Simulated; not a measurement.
HfSeS (1T monolayer), computed twice by G0W0.

The cell holds 3 atoms: 1 Hf, 1 S and 1 Se. Its edges and angles: a = 3.681 Å, b = 3.681 Å, c = 29.300 Å, α = 90.0°, β = 90.0°, γ = 120.0°. Vacuum lies along c.

```
Hf S Se
1.0
     3.68145    0.00000    0.00000
    -1.84072    3.18823    0.00000
     0.00000    0.00000   29.30000
Hf S Se
1 1 1
Direct
  0.00000 0.00000 0.50396
  0.33333 0.66667 0.55168
  0.66667 0.33333 0.44832
```

The structure was relaxed with PBE-D3(BJ). The runs that relaxed it are not among those shown. Spin-orbit coupling is left out unless a run names it.

The first (start PBE, 6×6×1 mesh, 507 empty bands, screening to 75 eV, PAW set soft_1 files; 4 threads of Arm Neoverse V1, shared host) gave, on its mesh: starting gap 0.74 eV, G0W0 gap 1.71 eV, mean of 1 + 4πα/V (set by the cell height) 3.10, 6.7 min.

The second gave: starting gap 0.74 eV, G0W0 gap 1.62 eV, mean of 1 + 4πα/V (set by the cell height) 3.12, 71 s.

**Question.** What was changed in the input? Choose among start, files, mesh, bands and cutoff, frequency model or another key.

Changed: empty bands from 507 to 205 and screening cutoff (eV) from 75.0 to 41. The starting gap stayed, which rules out the functional and points to the GW step. Other changes could give like numbers; this is the one that was made.

Limits: not at the basis limit; coarse mesh for a sheet; no spin-orbit coupling.

[Paths, hosts, dates, memory and timing lines, banners, echoed tables and standing remarks are left out of the program output.]

[Logs are printed without paths, hosts, clocks, repeated set-up lines and the standing remarks that a program may print on its own settings, such as how far it seeks lower states.]

[Runs of the session that timed out or met a known fault of the program may be left out.]

[Cells called generated may have been cut or substituted from an entry of the Crystallography Open Database or the Materials Project.]

[Hosts, paths, dates, database ids (printed as entryN), source tags and the programs' standing remarks are cut or masked in the printed files.]
